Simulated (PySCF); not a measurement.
Gas-phase reaction: 3 GeH3Cl + O3 + 3 HCl = 3 GeH2Cl2 + 3 H2O

Method: PySCF energies plus ideal-gas RRHO corrections (1 bar). † marks an energy on the PBE0/def2-TZVP geometry and frequencies; other levels use their own. CCSD(T) freezes the core. 6-31G* has spherical d functions here. All species are closed-shell singlets. B3LYP is the form with VWN-RPA correlation. Ge: all electrons, no relativistic terms. CCSD(T) isn't extrapolated to the basis-set limit. Strong static correlation: O3. Warning, large T1 diagnostic: O3 (CCSD(T)/def2-TZVPP†).

CCSD(T)/def2-TZVPP† gives ΔH°(298 K) = -1030 kJ.

**Question.** What do M06-2X/def2-TZVP†, LDA/def2-TZVP†, B3LYP/6-31G* give?

**Answer.** M06-2X/def2-TZVP†: -1121 kJ; LDA/def2-TZVP†: -970 kJ; B3LYP/6-31G*: -903 kJ. For scale, ΔH°(298 K) is -1030 kJ at this level, -1046 kJ at ωB97M-V/def2-TZVP†, and runs from -1183 to -875 kJ over the 20 levels computed.
